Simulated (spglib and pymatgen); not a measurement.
Space group R-3, hexagonal axes (No. 148); a = b = 4.938 Å, c = 13.559 Å, α = β = 90.00°, γ = 120.00°

```json
[
 {"atom": "Li", "site": "3b", "symmetry": "-3.", "x": "0.0000", "y": "0.0000", "z": "0.5000"},
 {"atom": "Au", "site": "3a", "symmetry": "-3.", "x": "0.0000", "y": "0.0000", "z": "0.0000"},
 {"atom": "F", "site": "18f", "symmetry": "1", "x": "0.0154", "y": "0.3237", "z": "0.0822"}
]
```

Task: Describe the stacking of atomic layers parallel to (001) and the surface mesh of an ideal cut.

Result: Surface mesh 4.938 Å × 4.938 Å, angle 120.0°, area 21.12 Å². The stacking repeats (up to a lateral shift) every 4.520 Å. Layers (atoms within 0.1 Å grouped), per mesh:

```json
[
 {"layer": "1", "height (Å)": "0.00", "atoms": "F3", "gap to next (Å)": "1.11"},
 {"layer": "2", "height (Å)": "1.11", "atoms": "Au", "gap to next (Å)": "1.11"},
 {"layer": "3", "height (Å)": "2.23", "atoms": "F3", "gap to next (Å)": "1.15"},
 {"layer": "4", "height (Å)": "3.37", "atoms": "Li", "gap to next (Å)": "1.15"}
]
```

Structure: Materials Project mp-1079483, relaxed with DFT. By spglib and pymatgen, symprec 0.01 Å.
